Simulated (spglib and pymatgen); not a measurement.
A powder of RbLu(WO₄)₂ is trigonal.

Simulated powder pattern, Cu Kα, λ = 1.54184 Å (kinematic, ideal powder, no thermal factors, no anomalous dispersion; the 18 strongest lines at most, above 1 %, up to 2θ = 90°):

| 2θ (°) | I/Imax (%) |
|---|---|
| 11.04 | 10 |
| 20.25 | 100 |
| 28.03 | 63 |
| 29.53 | 60 |
| 36.07 | 12 |
| 37.80 | 16 |
| 41.17 | 26 |
| 47.28 | 22 |
| 48.68 | 9.8 |
| 51.47 | 24 |
| 52.39 | 13 |
| 54.96 | 22 |
| 57.97 | 9.6 |
| 61.29 | 11 |
| 65.25 | 8.3 |
| 68.71 | 11 |
| 71.68 | 9.8 |
| 84.79 | 6.6 |

**Question.** Assign Miller indices and find the cell.

**Answer.** Centring P, a = b = 6.0500 Å, c = 8.0157 Å, α = β = 90.00°, γ = 120.00°. Lines: 11.04° (0001), 20.25° (1 0 -1 1)+(0 1 -1 1), 28.03° (1 0 -1 2)+(0 1 -1 2), 29.53° (1 1 -2 0), 36.07° (0 2 -2 1)+(2 0 -2 1), 37.80° (0 1 -1 3)+(1 0 -1 3), 41.17° (2 0 -2 2)+(0 2 -2 2), 47.28° (2 1 -3 1)+(1 2 -3 1), 48.68° (2 0 -2 3)+(0 2 -2 3), 51.47° (2 1 -3 2)+(1 2 -3 2), 52.39° (3 0 -3 0), 54.96° (1 1 -2 4), 57.97° (1 2 -3 3)+(2 1 -3 3), 61.29° (2 2 -4 0), 65.25° (1 3 -4 1)+(3 1 -4 1), 68.71° (1 3 -4 2)+(3 1 -4 2), 71.68° (3 0 -3 4)+(0 3 -3 4), 84.79° (4 1 -5 0). The structure behind the pattern has space group P-3m1 (No. 164); the lines alone need not fix it.

Coordinates from mp-1209269 of the Materials Project (computed, not measured). Analysis: spglib and pymatgen, 0.01 Å.
